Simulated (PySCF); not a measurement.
Gas-phase reaction: 4 SiH2Cl + SiH2F2 ⇌ 2 SiHCl2 + 3 SiH2 + 2 HF

Method: PySCF energies plus ideal-gas RRHO corrections (1 bar). † marks an energy on the PBE0/def2-TZVP geometry and frequencies. Open shells (unrestricted): SiH2Cl (multiplicity 2), SiHCl2 (multiplicity 2); the rest are closed-shell singlets. SiH2Cl, SiHCl2: computed as isolated molecules; such fragments, hydroxides, amides, oligomers or adducts are transient or little studied in the gas.

PBE0/def2-SVP† gives ΔH°(298 K) = 655 kJ.

### Question
What do ωB97M-V/def2-TZVP†, HF/def2-TZVP†, BLYP/def2-TZVP† give?

### Answer
ωB97M-V/def2-TZVP†: 619 kJ; HF/def2-TZVP†: 724 kJ; BLYP/def2-TZVP†: 609 kJ. For scale, ΔH°(298 K) is 655 kJ at this level, 619 kJ at ωB97M-V/def2-TZVP†, and runs from 591 to 739 kJ over the 20 levels computed.
